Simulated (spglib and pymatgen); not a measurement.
TmH2ClO2: one structure

This cell was written in a non-standard basis with a shifted origin.

```xyz
12
Lattice="4.4277 3.5484 6.3973 -1.7600 0.0000 6.3973 1.7600 -3.5484 -6.3973" Properties=species:S:1:pos:R:3 pbc="T T T"
Cl     2.3798     1.7532     9.1070
Cl     1.0245    -0.0210     3.7073
H      0.7218    -1.7952     1.9404
H      2.8925     1.7532     4.9282
H      2.2719    -0.0210     1.4888
H      4.4425    -0.0210     4.4766
O      2.6479    -0.0210     0.5880
O      0.3814    -1.7952     1.0258
O      2.5164     1.7532     5.8290
O     -1.4048    -0.0210     5.3912
Tm     5.0132    -0.0210     0.7074
Tm     1.9112    -1.7952    -0.6877
```

Question: What is the symmetry of this crystal? Give space group, standard cell and sites.

Answer: Monoclinic, point group 2/m, Pearson symbol mP12; the primitive cell holds 12 atoms. Sites, in one of the equivalent choices of origin:

Space group P2₁/m (No. 11); a = 6.1877 Å, b = 3.5484 Å, c = 6.6350 Å, α = γ = 90.00°, β = 105.38°

| atom | site | symmetry | x | y | z |
|---|---|---|---|---|---|
| Tm | 2e | m | 0.2817 | 0.7500 | 0.1090 |
| H | 2e | m | 0.1266 | 0.2500 | 0.7688 |
| H | 2e | m | 0.6430 | 0.2500 | 0.3018 |
| Cl | 2e | m | 0.2296 | 0.2500 | 0.4220 |
| O | 2e | m | 0.1059 | 0.2500 | 0.9096 |
| O | 2e | m | 0.5473 | 0.2500 | 0.1588 |

Structure: Materials Project mp-1102060, relaxed with DFT. By spglib and pymatgen, symprec 0.01 Å.
